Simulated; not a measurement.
# A defect in a wire: armchair graphene nanoribbon (N = 6, H edges), Mn in place of one edge or surface C, part 3 of 4

Aim: how much does this defect scatter, and at which energies?

DFT PBE, plane waves, PAW; relaxation of a wire's period (the session's first sound run).

So far. Step 2 (Relaxing the period): The cell's length comes to 4.312 Å with spin left out. Step 3 (The perfect wire): At the computed energy nearest the Fermi level there are 0 channels a spin, and the thermal average gives 9.4e-10 G₀; the gap is 1.11 eV.

## Step 4: Relaxing the junction

This step: DFT PBE, plane waves, PAW; relaxation of a junction in a wire, ends held.

System of this step: armchair graphene nanoribbon (N = 6, H edges), Mn in place of one edge or surface C. The cell holds 112 atoms: 83 C, 28 H and 1 Mn. Its edges and angles: a = 15.002 Å, b = 7.000 Å, c = 30.183 Å, α = 90.0°, β = 90.0°, γ = 90.0°. Regions: held atoms, 64 atoms (48 C and 16 H); free atoms, 48 atoms (35 C, 12 H and 1 Mn). Vacuum lies along a and b. The structure's axis is c.

48 atoms at the defect are free to relax, while 64 stay where the perfect wire has them, so that the ends still repeat as a lead. The cutoff is set under the files' recommended one to save time.

Input file input.yaml:

```yaml
crystal:
  lattice:
    - [15.002, 0.0, 0.0]
    - [0.0, 7.0, 0.0]
    - [0.0, 0.0, 30.1827202293]
  atoms:
    - { symbol: C, position: [0.296865116, 0.5, 0.001011032] }
    - { symbol: C, position: [0.458616958, 0.5, 6.2146e-05] }
    - { symbol: C, position: [0.623195498, 0.5, 0.999758743] }
    - { symbol: C, position: [0.296865116, 0.5, 0.046608016] }
    - { symbol: C, position: [0.458616958, 0.5, 0.047556902] }
    - { symbol: C, position: [0.623195498, 0.5, 0.047860304] }
    - { symbol: H, position: [0.767085672, 0.5, 0.055454004] }
    - { symbol: H, position: [0.232914328, 0.5, 0.063593615] }
    - { symbol: C, position: [0.376804502, 0.5, 0.071187315] }
    - { symbol: C, position: [0.541383042, 0.5, 0.071490717] }
    - { symbol: C, position: [0.703134884, 0.5, 0.072439603] }
    - { symbol: C, position: [0.376804502, 0.5, 0.119288876] }
    - { symbol: C, position: [0.541383042, 0.5, 0.118985473] }
    - { symbol: C, position: [0.703134884, 0.5, 0.118036587] }
    - { symbol: H, position: [0.232914328, 0.5, 0.126882576] }
    - { symbol: H, position: [0.767085672, 0.5, 0.135022186] }
    - { symbol: C, position: [0.296865116, 0.5, 0.143868175] }
    - { symbol: C, position: [0.458616958, 0.5, 0.142919288] }
    - { symbol: C, position: [0.623195498, 0.5, 0.142615886] }
    - { symbol: C, position: [0.296865116, 0.5, 0.189465158] }
    - { symbol: C, position: [0.458616958, 0.5, 0.190414045] }
    - { symbol: C, position: [0.623195498, 0.5, 0.190717447] }
    - { symbol: H, position: [0.767085672, 0.5, 0.198311147] }
    - { symbol: H, position: [0.232914328, 0.5, 0.206450758] }
    - { symbol: C, position: [0.376804502, 0.5, 0.214044458] }
    - { symbol: C, position: [0.541383042, 0.5, 0.21434786] }
    - { symbol: C, position: [0.703134884, 0.5, 0.215296746] }
    - { symbol: C, position: [0.376804502, 0.5, 0.262146019] }
    - { symbol: C, position: [0.541383042, 0.5, 0.261842616] }
    - { symbol: C, position: [0.703134884, 0.5, 0.26089373] }
[... 76 atom lines left out ...]
    - { symbol: C, position: [0.703134884, 0.5, 0.929582461] }
    - { symbol: C, position: [0.376804502, 0.5, 0.976431733] }
    - { symbol: C, position: [0.541383042, 0.5, 0.976128331] }
    - { symbol: C, position: [0.703134884, 0.5, 0.975179444] }
    - { symbol: H, position: [0.232914328, 0.5, 0.984025433] }
    - { symbol: H, position: [0.767085672, 0.5, 0.992165043] }
magnetization:
  spin_polarized: true
kpoints:
  mp_grid: { grid: [1, 1, 1] }
scf:
  occupations: { method: fermi_dirac, width: 0.1 }
hamiltonian:
  xc: pbe
relax:
  constraints:
    - { sites: [0, 1, 2, 3, 4, 5, 6, 7, 8, 9, 10, 11, 12, 13, 14, 15, 16, 17, 18, 19, 20, 21, 22, 23, 24, 25, 26, 27, 28, 29, 30, 31, 80, 81, 82, 83, 84, 85, 86, 87, 88, 89, 90, 91, 92, 93, 94, 95, 96, 97, 98, 99, 100, 101, 102, 103, 104, 105, 106, 107, 108, 109, 110, 111] }
  f_tol: 0.06
  max_steps: 35
basis:
  ecutwfc: "350 eV"
```

Run with:

```
$ dft run input.yaml --threads 4 --pin off --max-ram 16384MiB --backend cpu --events-out ev --progress --plain --runs-dir out
```

Numbers of over 12 decimals in the logs are rounded to 6 here.

The log of the run:

```text
[...]
Crystal: 112 atoms, lattice volume = 3169.608 Å³
Basis set: ecut = 350 eV, 47165 PW (Γ), exchange–correlation on 192×90×384 points (8 copies of the dense FFT grid, shifted against one another)
Bands: 302, of which v1, the nominal top of the filled ones, is band 188 counted from 1 (187 counted from 0)
Symmetry: 1 space group operations
[...]
k-points: 1
[...]
Starting moments: Σ|m| = 4 μB on 1 of 112 sites
[...]
SCF iter   1: F=—  HF=-25222.975643 eV  |F-HF|=—  |Δ(HF+E_count)|=         —  Δρ=4.04e-2 (↑3.74e-2 ↓4.04e-2)  dr2=1.74e2  dr2_m=6.30e0  M=1.193 μB ∫|m|=2.210 μB  β_m=0.30  ethr=3.10e-3  ⟨swp⟩=6.0  Hψ=2794  notcnv=0  defer=123
[...]
spin=Collinear: LDOS preconditioning applied to the charge; magnetization (m = ρ↑ − ρ↓) channel mixes plain (no charge-response kernel on spin).
SCF iter   2: F=—  HF=-25175.222331 eV  |F-HF|=—  |Δ(HF+E_count)|=    4.78e1  Δρ=2.73e-2 (↑2.27e-2 ↓2.73e-2)  dr2=5.67e1  dr2_m=4.34e0  M=1.018 μB ∫|m|=2.051 μB  β_m=0.30  ethr=3.10e-3  ⟨swp⟩=3.0  Hψ=1139  notcnv=0  defer=189
[...]
SCF iter   8: F=—  HF=-25157.104174 eV  |F-HF|=—  |Δ(HF+E_count)|=   1.05e-1  Δρ=2.10e-3 (↑1.96e-3 ↓2.10e-3)  dr2=5.55e-3  dr2_m=1.18e-1  M=1.143 μB ∫|m|=1.891 μB  β_m=0.30  ethr=3.94e-5  ⟨swp⟩=2.5  Hψ=661  notcnv=0  defer=179
[...]
spin-set hold released at iteration 8 (site moments contracting): the magnetisation degrees of freedom join the quasi-Newton model from the next iteration; the mixer history was flushed
SCF iter   9: F=—  HF=-25157.124882 eV  |F-HF|=—  |Δ(HF+E_count)|=   2.07e-2  Δρ=1.69e-3 (↑1.57e-3 ↓1.69e-3)  dr2=2.18e-3  dr2_m=7.66e-2  M=1.125 μB ∫|m|=1.856 μB  β_m=0.56  ethr=1.48e-6  ⟨swp⟩=2.0  Hψ=937  notcnv=0  defer=179
[...]
SCF iter  20: F=-25157.165682 eV  HF=-25157.165682 eV  |F-HF|=3.47e-7  |Δ(HF+E_count)|=   3.53e-6  Δρ=5.72e-6 (↑4.83e-6 ↓5.72e-6)  dr2=1.33e-6  dr2_m=6.76e-7  M=0.978 μB ∫|m|=1.488 μB  ethr=1.59e-9  ⟨swp⟩=3.0  Hψ=1228  notcnv=0
SCF 1 converged in 20 iterations: F = -25157.165682 eV  dr2 = 1.33e-6
[...]
relax step   1: F+E_penalty+E_count = -25157.16568160 eV  Δ(F+E_penalty+E_count) = +0.000e0 eV  max|allowed force component| = 1.458e1 eV/Å  Δτ_max = 0.0000 Å  (20 SCF iters, dr2 threshold 9.00e-5 eV, accepted)
[...]
Starting moments: Σ|m| = 4 μB on 1 of 112 sites; this step starts from the density that it was given
[...]
SCF iter   2: F=—  HF=-25160.103793 eV  |F-HF|=—  |Δ(HF+E_count)|=   4.20e-2  Δρ=6.45e-3 (↑4.96e-3 ↓6.45e-3)  dr2=1.95e0  dr2_m=6.37e-1  M=1.349 μB ∫|m|=1.874 μB  β_m=0.55  ethr=1.31e-3  ⟨swp⟩=3.0  Hψ=561  notcnv=0  defer=162
[...]
spin=Collinear: Resta preconditioning applied to the charge; magnetization (m = ρ↑ − ρ↓) channel mixes plain (no charge-response kernel on spin).
SCF iter   3: F=—  HF=-25160.359229 eV  |F-HF|=—  |Δ(HF+E_count)|=   2.55e-1  Δρ=3.83e-3 (↑1.67e-3 ↓3.83e-3)  dr2=1.40e0  dr2_m=6.86e-2  M=1.178 μB ∫|m|=1.723 μB  β_m=0.45  ethr=5.19e-4  ⟨swp⟩=3.0  Hψ=1032  notcnv=0  defer=168
[...]
SCF iter  13: F=-25160.339574 eV  HF=-25160.339568 eV  |F-HF|=5.98e-6  |Δ(HF+E_count)|=   1.79e-5  Δρ=2.05e-5 (↑8.74e-6 ↓2.05e-5)  dr2=1.46e-5  dr2_m=4.19e-6  M=1.661 μB ∫|m|=2.256 μB  ethr=1.62e-8  ⟨swp⟩=1.5  Hψ=1418  notcnv=0
SCF 2 converged in 13 iterations: F = -25160.339574 eV  dr2 = 1.46e-5
[...]
relax step   2: F+E_penalty+E_count = -25160.33957376 eV  Δ(F+E_penalty+E_count) = -3.174e0 eV  max|allowed force component| = 7.801e0 eV/Å  Δτ_max = 0.1954 Å  (13 SCF iters, dr2 threshold 1.00e-4 eV, accepted)
[...]
SCF iter  10: F=-25162.001101 eV  HF=-25162.001096 eV  |F-HF|=5.32e-6  |Δ(HF+E_count)|=   3.01e-5  Δρ=1.12e-5 (↑9.87e-6 ↓1.12e-5)  dr2=8.54e-6  dr2_m=1.99e-6  M=2.340 μB ∫|m|=3.029 μB  ethr=1.84e-8  ⟨swp⟩=3.0  Hψ=1359  notcnv=0
SCF 3 converged in 10 iterations: F = -25162.001101 eV  dr2 = 8.54e-6
[...]
relax step   3: F+E_penalty+E_count = -25162.00110117 eV  Δ(F+E_penalty+E_count) = -1.662e0 eV  max|allowed force component| = 2.150e0 eV/Å  Δτ_max = 0.1945 Å  (10 SCF iters, dr2 threshold 1.00e-4 eV, accepted)
[... from here on, the SCF cycles and remarks between the steps are left out ...]
relax step   4: F+E_penalty+E_count = -25162.28653840 eV  Δ(F+E_penalty+E_count) = -2.854e-1 eV  max|allowed force component| = 8.713e-1 eV/Å  Δτ_max = 0.2000 Å  (9 SCF iters, dr2 threshold 1.00e-4 eV, accepted)
relax step   5: F+E_penalty+E_count = -25162.41122071 eV  Δ(F+E_penalty+E_count) = -1.247e-1 eV  max|allowed force component| = 6.468e-1 eV/Å  Δτ_max = 0.1952 Å  (10 SCF iters, dr2 threshold 5.77e-5 eV, accepted)
relax step   6: F+E_penalty+E_count = -25162.50239625 eV  Δ(F+E_penalty+E_count) = -9.118e-2 eV  max|allowed force component| = 6.677e-1 eV/Å  Δτ_max = 0.2000 Å  (10 SCF iters, dr2 threshold 6.87e-5 eV, accepted)
relax step   7: F+E_penalty+E_count = -25162.62174706 eV  Δ(F+E_penalty+E_count) = -1.194e-1 eV  max|allowed force component| = 5.171e-1 eV/Å  Δτ_max = 0.1951 Å  (10 SCF iters, dr2 threshold 1.00e-4 eV, accepted)
relax step   8: F+E_penalty+E_count = -25162.69762692 eV  Δ(F+E_penalty+E_count) = -7.588e-2 eV  max|allowed force component| = 4.925e-1 eV/Å  Δτ_max = 0.2000 Å  (10 SCF iters, dr2 threshold 1.00e-4 eV, accepted)
relax step   9: F+E_penalty+E_count = -25162.74998712 eV  Δ(F+E_penalty+E_count) = -5.236e-2 eV  max|allowed force component| = 6.849e-1 eV/Å  Δτ_max = 0.1948 Å  (8 SCF iters, dr2 threshold 1.00e-4 eV, accepted)
relax step  10: F+E_penalty+E_count = -25162.77688508 eV  Δ(F+E_penalty+E_count) = -2.690e-2 eV  max|allowed force component| = 5.389e-1 eV/Å  Δτ_max = 0.1754 Å  (8 SCF iters, dr2 threshold 1.00e-4 eV, accepted)
relax step  11: F+E_penalty+E_count = -25162.79471246 eV  Δ(F+E_penalty+E_count) = -1.783e-2 eV  max|allowed force component| = 3.054e-1 eV/Å  Δτ_max = 0.1782 Å  (7 SCF iters, dr2 threshold 1.00e-4 eV, accepted)
relax step  12: F+E_penalty+E_count = -25162.80408449 eV  Δ(F+E_penalty+E_count) = -9.372e-3 eV  max|allowed force component| = 7.298e-2 eV/Å  Δτ_max = 0.1968 Å  (7 SCF iters, dr2 threshold 2.99e-5 eV, accepted)
relax step  13: F+E_penalty+E_count = -25162.81007980 eV  Δ(F+E_penalty+E_count) = -5.995e-3 eV  max|allowed force component| = 1.303e-1 eV/Å  Δτ_max = 0.1962 Å  (13 SCF iters, accepted)
[...]
atom   8  H     -0.03437952    -0.00007583     0.01740100
  atom   9  C      0.00404608    -0.00063800    -0.03010792
  atom  10  C      0.00969851     0.00080213    -0.01369391
  atom  11  C     -0.03472298    -0.00054336    -0.03566964
  atom  12  C      0.00274860    -0.00062890     0.03223383
  atom  13  C      0.00663399     0.00132512     0.01285083
  atom  14  C     -0.03264055    -0.00031428     0.03392938
  atom  15  H     -0.03536796    -0.00024919    -0.01649540
  atom  16  H      0.03460608     0.00072829     0.01722531
  atom  17  C      0.03463991     0.00031675    -0.03295886
  atom  18  C     -0.00726419    -0.00065727    -0.01027064
  atom  19  C     -0.00354722    -0.00548823    -0.03131709
  atom  20  C      0.02852239     0.00176217     0.02878268
  atom  21  C     -0.00345135     0.00508441     0.00827499
  atom  22  C     -0.00847458    -0.01462308     0.03311201
  atom  23  H      0.03551488     0.01708720    -0.01461120
  atom  24  H     -0.03299006    -0.00061202     0.01738572
  atom  25  C      0.00384629    -0.00430174    -0.02382328
  atom  26  C      0.01640659     0.05202393    -0.02263705
  atom  27  C     -0.03457748     0.04786678    -0.02782068
  atom  28  C      0.00144518     0.07734043    -0.04329471
  atom  29  C      0.01817872    -0.10780182    -0.02521000
  atom  30  C     -0.05276896    -0.07236278     0.07736661
  atom  31  H     -0.06030065    -0.01529243    -0.04819704
  atom  32  H      0.03779241     0.00865530     0.02701467
  atom  33  C     -0.00108827     0.00417335     0.00059777
  atom  34  C     -0.00126668    -0.00111962     0.00040431
  atom  35  C     -0.00031427    -0.00010030    -0.00037520
  atom  36  C     -0.00218637     0.00023814     0.00266133
  atom  37  C     -0.00028678    -0.00018445     0.00083116
  atom  38  C      0.00198958    -0.00390314     0.00082308
  atom  39  H     -0.00220252     0.00292446     0.00221708
  atom  40  H      0.00070840     0.00058485     0.00168720
[...]
atom 101  C     -0.00755731    -0.00000655     0.01043418
  atom 102  C     -0.00342574     0.00016961     0.03361378
  atom 103  H      0.03520280    -0.00006517    -0.01698129
  atom 104  H     -0.03466756    -0.00003735     0.01723714
  atom 105  C      0.00329698     0.00006904    -0.03110526
  atom 106  C      0.00953749    -0.00008359    -0.01320791
  atom 107  C     -0.03466149    -0.00001110    -0.03564832
  atom 108  C      0.00307346    -0.00008120     0.03382314
  atom 109  C      0.00832487     0.00001492     0.01246223
  atom 110  C     -0.03431185     0.00000922     0.03445493
  atom 111  H     -0.03529269    -0.00001111    -0.01691262
  atom 112  H      0.03462188     0.00002495     0.01729161
  max |Σ_I F_I| component: 5.48e-5 eV/Å
--- Relaxed structure (20 steps of the walk, 20 accepted, 0 SCFs on fresh bases) ---
  F+E_penalty+E_count = -25162.83187645 eV   max|allowed force component| = 4.806e-2 eV/Å
  atoms:
    - { symbol: C, position: [0.296865, 0.5, 0.001011032] }
    - { symbol: C, position: [0.458617, 0.5, 6.2146e-5] }
    - { symbol: C, position: [0.623195, 0.5, 0.999758743] }
    - { symbol: C, position: [0.296865, 0.5, 0.046608016] }
    - { symbol: C, position: [0.458617, 0.5, 0.047556902] }
    - { symbol: C, position: [0.623195, 0.5, 0.047860] }
    - { symbol: H, position: [0.767085672, 0.5, 0.055454004] }
    - { symbol: H, position: [0.232914, 0.5, 0.063593615] }
    - { symbol: C, position: [0.376805, 0.5, 0.071187315] }
    - { symbol: C, position: [0.541383, 0.5, 0.071491] }
    - { symbol: C, position: [0.703135, 0.5, 0.072440] }
    - { symbol: C, position: [0.376805, 0.5, 0.119288876] }
    - { symbol: C, position: [0.541383, 0.5, 0.118985] }
    - { symbol: C, position: [0.703135, 0.5, 0.118037] }
    - { symbol: H, position: [0.232914, 0.5, 0.126882576] }
    - { symbol: H, position: [0.767085672, 0.5, 0.135022186] }
    - { symbol: C, position: [0.296865, 0.5, 0.143868] }
    - { symbol: C, position: [0.458617, 0.5, 0.142919288] }
    - { symbol: C, position: [0.623195, 0.5, 0.142615886] }
    - { symbol: C, position: [0.296865, 0.5, 0.189465158] }
    - { symbol: C, position: [0.458617, 0.5, 0.190414] }
    - { symbol: C, position: [0.623195, 0.5, 0.190717447] }
    - { symbol: H, position: [0.767085672, 0.5, 0.198311147] }
    - { symbol: H, position: [0.232914, 0.5, 0.206451] }
    - { symbol: C, position: [0.376805, 0.5, 0.214044458] }
    - { symbol: C, position: [0.541383, 0.5, 0.21434786] }
    - { symbol: C, position: [0.703135, 0.5, 0.215296746] }
    - { symbol: C, position: [0.376805, 0.5, 0.262146019] }
    - { symbol: C, position: [0.541383, 0.5, 0.261842616] }
    - { symbol: C, position: [0.703135, 0.5, 0.26089373] }
    - { symbol: H, position: [0.232914, 0.5, 0.269739719] }
    - { symbol: H, position: [0.767085672, 0.5, 0.277879329] }
    - { symbol: C, position: [0.296845, 0.500912, 0.286668] }
    - { symbol: C, position: [0.458631, 0.499420, 0.285710] }
    - { symbol: C, position: [0.623142, 0.496872, 0.285490] }
    - { symbol: C, position: [0.296772, 0.501335, 0.332239] }
    - { symbol: C, position: [0.458635, 0.497945, 0.333152] }
    - { symbol: C, position: [0.622849, 0.486895, 0.333594] }
    - { symbol: H, position: [0.766483, 0.465998, 0.341215] }
    - { symbol: H, position: [0.233200, 0.496155, 0.349644] }
    - { symbol: C, position: [0.376840, 0.502177, 0.356658] }
    - { symbol: C, position: [0.540926, 0.488511, 0.357181] }
    - { symbol: C, position: [0.702423, 0.471653, 0.358141] }
    - { symbol: C, position: [0.375463, 0.498708, 0.404744] }
    - { symbol: C, position: [0.539974, 0.477747, 0.404718] }
    - { symbol: C, position: [0.701862, 0.462894, 0.403763] }
    - { symbol: H, position: [0.237177, 0.595687, 0.412999] }
    - { symbol: H, position: [0.765648, 0.452091, 0.420796] }
    - { symbol: C, position: [0.293784, 0.517846, 0.427546] }
    - { symbol: C, position: [0.457129, 0.478514, 0.428567] }
    - { symbol: C, position: [0.622013, 0.468094, 0.428312] }
    - { symbol: Mn, position: [0.267420, 0.388127, 0.477213] }
    - { symbol: C, position: [0.457612, 0.472443, 0.476492] }
[...]
- { symbol: H, position: [0.766579, 0.460704, 0.483834] }
    - { symbol: H, position: [0.218313, 0.179398, 0.472989] }
[...]
- { symbol: H, position: [0.233775, 0.513701, 0.554539] }
    - { symbol: H, position: [0.767458, 0.468712, 0.563409] }
[...]
- { symbol: H, position: [0.767430, 0.489766, 0.626938] }
    - { symbol: H, position: [0.232985, 0.525069, 0.634859] }
[...]
- { symbol: H, position: [0.232848, 0.498616, 0.698279] }
    - { symbol: H, position: [0.767183, 0.500578, 0.706566] }
[...]
- { symbol: H, position: [0.767085672, 0.5, 0.769739719] }
    - { symbol: H, position: [0.232914, 0.5, 0.777879] }
[...]
- { symbol: H, position: [0.232914, 0.5, 0.84116829] }
    - { symbol: H, position: [0.767085672, 0.5, 0.849308] }
    - { symbol: C, position: [0.296865, 0.5, 0.858153889] }
    - { symbol: C, position: [0.458617, 0.5, 0.857205] }
    - { symbol: C, position: [0.623195, 0.5, 0.856901601] }
    - { symbol: C, position: [0.296865, 0.5, 0.903750873] }
    - { symbol: C, position: [0.458617, 0.5, 0.904699759] }
    - { symbol: C, position: [0.623195, 0.5, 0.905003161] }
    - { symbol: H, position: [0.767085672, 0.5, 0.912596861] }
    - { symbol: H, position: [0.232914, 0.5, 0.920736] }
    - { symbol: C, position: [0.376805, 0.5, 0.928330172] }
    - { symbol: C, position: [0.541383, 0.5, 0.928634] }
    - { symbol: C, position: [0.703135, 0.5, 0.929582461] }
    - { symbol: C, position: [0.376805, 0.5, 0.976431733] }
    - { symbol: C, position: [0.541383, 0.5, 0.976128331] }
    - { symbol: C, position: [0.703135, 0.5, 0.975179444] }
    - { symbol: H, position: [0.232914, 0.5, 0.984025433] }
    - { symbol: H, position: [0.767085672, 0.5, 0.992165043] }
[key lines of the parts left out:]
SCF converged after 6 iterations
Magnetization: 3.0000 μB (189.0000 up, 186.0000 down)
Free energy (F): -25162.831876 eV
Fermi energy:    -1.182623 eV
```

Wall time 12 min (4 threads of Arm Neoverse V1, shared host); peak memory 4 GiB; 48 min of CPU time.

The steps of the relaxation:

```csv
step,energy less that of the first step (eV),largest force component (eV/Å)
1,0.0000,14.5763
2,-3.1739,7.8011
3,-4.8354,2.1503
4,-5.1209,0.8713
5,-5.2455,0.6468
6,-5.3367,0.6677
7,-5.4561,0.5171
8,-5.5319,0.4925
9,-5.5843,0.6849
10,-5.6112,0.5389
11,-5.6290,0.3054
12,-5.6384,0.0730
13,-5.6444,0.1303
14,-5.6512,0.0609
15,-5.6564,0.0878
16,-5.6612,0.0660
17,-5.6640,0.0733
18,-5.6652,0.0685
19,-5.6662,0.0485
20,-5.6662,0.0481
```

The atoms that moved most (Å):

```
atom      dx      dy      dz  length
 H56  -0.219  -2.244  -0.579   2.328
Mn52  -0.442  -1.283   0.061   1.358
 H47   0.064   0.670   0.012   0.673
 H48  -0.022  -0.335   0.002   0.336
 H55  -0.008  -0.275  -0.006   0.275
 C46  -0.019  -0.260   0.000   0.260
 C59  -0.007  -0.243  -0.003   0.243
 H39  -0.009  -0.238   0.001   0.238
```

Numbers from this step:

```yaml
energy_at_zero_smearing: -25162.8179 eV
total_moment: 3.000 μB
absolute_moment: 4.582 μB
```

Site moment by element, in μB:

| element | atoms | mean | spread (r.m.s.) | least | largest |
| --- | --- | --- | --- | --- | --- |
| C | 83 | 0.00 | 0.01 | -0.07 | 0.03 |
| H | 28 | 0.00 | 0.01 | -0.03 | 0.01 |
| Mn | 1 | 2.33 | 0.00 | 2.33 | 2.33 |

The atoms farthest from the mean of their element:

| atom | x, y, z (Å) | site moment (μB) |
| --- | --- | --- |
| C57 | 5.67, 3.30, 15.12 | -0.07 |
| C49 | 4.41, 3.62, 12.90 | -0.06 |
| C44 | 5.63, 3.49, 12.22 | 0.03 |
| C50 | 6.86, 3.35, 12.94 | -0.03 |
| H56 | 3.28, 1.26, 14.28 | -0.03 |
| C53 | 6.87, 3.31, 14.38 | 0.02 |
| C60 | 5.67, 3.42, 16.55 | 0.01 |
| C51 | 9.33, 3.28, 12.93 | -0.01 |

The largest force component on a free atom ends at 0.048 eV/Å, under the limit of 0.06. Mn ends nearest to H at 1.64 Å, C at 1.80 Å and C at 1.90 Å; its sphere holds +2.33 μB.

(Continued in part 4 of 4.)

[Logs are printed without paths, hosts, clocks, repeated set-up lines and the standing remarks that a program may print on its own settings, such as how far it seeks lower states.]

[Hosts, paths, dates, database ids (printed as entryN), source tags and the programs' standing remarks are cut or masked in the printed files.]
